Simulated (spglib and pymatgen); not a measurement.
Sr₃(AlSn)₂ in Immm

```cif
data_Al4Sn4Sr6
_chemical_formula_sum 'Sr6 Al4 Sn4'
_space_group_name_H-M_alt 'Immm'
_space_group_IT_number 71
_space_group_name_Hall '-I 2 2'
_cell_length_a 4.49215
_cell_length_b 4.98690
_cell_length_c 19.94572
_cell_angle_alpha 90.000
_cell_angle_beta 90.000
_cell_angle_gamma 90.000
loop_
_space_group_symop_operation_xyz
  'x, y, z'
  '-x, -y, -z'
  '-x, -y, z'
  'x, y, -z'
  'x, -y, -z'
  '-x, y, z'
  '-x, y, -z'
  'x, -y, z'
  'x+1/2, y+1/2, z+1/2'
  '-x+1/2, -y+1/2, -z+1/2'
  '-x+1/2, -y+1/2, z+1/2'
  'x+1/2, y+1/2, -z+1/2'
  'x+1/2, -y+1/2, -z+1/2'
  '-x+1/2, y+1/2, z+1/2'
  '-x+1/2, y+1/2, -z+1/2'
  'x+1/2, -y+1/2, z+1/2'
loop_
_atom_site_label
_atom_site_type_symbol
_atom_site_symmetry_multiplicity
_atom_site_Wyckoff_symbol
_atom_site_fract_x
_atom_site_fract_y
_atom_site_fract_z
_atom_site_occupancy
Sr1 Sr 4 j 0.50000 0.00000 0.18248 1
Sr2 Sr 2 a 0.00000 0.00000 0.00000 1
Al1 Al 4 i 0.00000 0.00000 0.43640 1
Sn1 Sn 4 j 0.00000 0.50000 0.14107 1
```

Task: Do the factor-group analysis of the Γ-point phonons.

Result: Point group mmm, 7 atoms in the primitive cell, 21 modes. Γ = 3Ag + 3B2g + 3B3g + 4B1u + 4B2u + 4B3u. Acoustic: B1u + B2u + B3u. IR active: 3B1u + 3B2u + 3B3u. Raman active: 3Ag + 3B2g + 3B3g. Silent: none. (Labels as in phonopy's character tables, standard setting.)

The structure is the DFT-relaxed one (GGA, GGA+U or r2SCAN) of Materials Project entry mp-7376. Analysis: spglib and pymatgen, 0.01 Å.
